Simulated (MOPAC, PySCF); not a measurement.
Isomers of C3H8O. All species are isolated molecules in the gas phase. One relaxed conformer stands for each flexible species; it need not be the lowest. Strings in code marks are SMILES.

Quantity: vertical ionisation energy (energy after one electron is removed minus that of the parent at the parent's geometry), in eV.

Level 1: ωB97X-D3(BJ)/def2-TZVP // PBE0-D3(BJ)/def2-TZVP (PySCF)
Level 2: PBE/6-31G* // PBE0-D3(BJ)/def2-TZVP (PySCF)
Level 3: minus the HOMO energy of PBE-D3(BJ)/def2-TZVP // PBE0-D3(BJ)/def2-TZVP (PySCF)
Level 4: minus the HOMO energy of PM7 // PBE0-D3(BJ)/def2-TZVP (MOPAC)

```tsv
species	level 1	level 2	level 3	level 4
`CCOC` (C–C–O–C torsion 72°)	9.84	9.24	5.75	9.91
`CC(C)O` (C–C–O–H torsion 53°)	10.42	9.63	6.10	10.53
`CCCO` (C–C–C–O torsion -180°, C–C–O–H torsion 180°)	10.59	9.69	6.09	10.52
```
